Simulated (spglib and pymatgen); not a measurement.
```
CELL_PARAMETERS angstrom
      9.65095    -3.39070     0.00000
      9.65095     3.39070     0.00000
     -0.02997     0.00000     5.45376
ATOMIC_POSITIONS crystal
  Cs 0.00000 0.50000 0.00000
  Cs 0.50000 0.00000 0.50000
  Sb 0.15215 0.68619 0.46902
  Sb 0.84785 0.31381 0.53098
  Sb 0.31381 0.84785 0.03098
  Sb 0.68619 0.15215 0.96902
  F  0.46341 0.69573 0.33889
  F  0.53659 0.30427 0.66111
  F  0.30427 0.53659 0.16111
  F  0.69573 0.46341 0.83889
  F  0.15089 0.11119 0.20362
  F  0.84911 0.88881 0.79638
  F  0.88881 0.84911 0.29638
  F  0.11119 0.15089 0.70362
  F  0.51045 0.84445 0.99766
  F  0.48955 0.15555 0.00234
  F  0.15555 0.48955 0.50234
  F  0.84445 0.51045 0.49766
  F  0.07788 0.92212 0.25000
  F  0.92212 0.07788 0.75000
```

Problem. Compute the reciprocal basis b1, b2, b3 (a_i·b_j = 2π δ_ij).

Solution. rows in 1/Å:
```
 0.3255  -0.9265   0.0018
 0.3255   0.9265   0.0018
 0.0000   0.0000   1.1521
```

Zone volume 0.6950 Å⁻³.

Problem. Reduce the Γ-centred 6×6×6 Monkhorst–Pack mesh by symmetry and time reversal: how many points are left?

Solution. 68 of 216.

Structure: Materials Project mp-556583, relaxed with DFT. (spglib and pymatgen; tolerance 0.01 Å.)
